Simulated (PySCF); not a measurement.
Gas-phase reaction: 2 SiO₂ + O₂ + 4 SiCl₃ ⇌ 6 SiOCl₂

Energies from PySCF, thermal terms from the rigid-rotor harmonic-oscillator model, ideal gas at 1 bar. † marks an energy on the PBE0/def2-TZVP geometry and frequencies; other levels use their own. 6-31G* has spherical d functions here. Open shells (unrestricted): O₂ (multiplicity 3), SiCl₃ (multiplicity 2); the rest are closed-shell singlets. SiOCl₂: computed as isolated molecules; such fragments, hydroxides, amides, oligomers or adducts are transient or little studied in the gas.

```
level               ΔH°(298 K), kJ
------------------  --------------
HF/6-31G*                     -588
M06-2X/def2-TZVP†                …
PBE0/def2-QZVP†               -807
PBE0/def2-SVP†                   …
LDA/def2-TZVP†                   …
ωB97M-V/def2-TZVP†            -893
```

Task: Some entries are withheld; supply them.

Result: 
- M06-2X/def2-TZVP†, ΔH°(298 K), kJ: -834
- PBE0/def2-SVP†, ΔH°(298 K), kJ: -714
- LDA/def2-TZVP†, ΔH°(298 K), kJ: -901
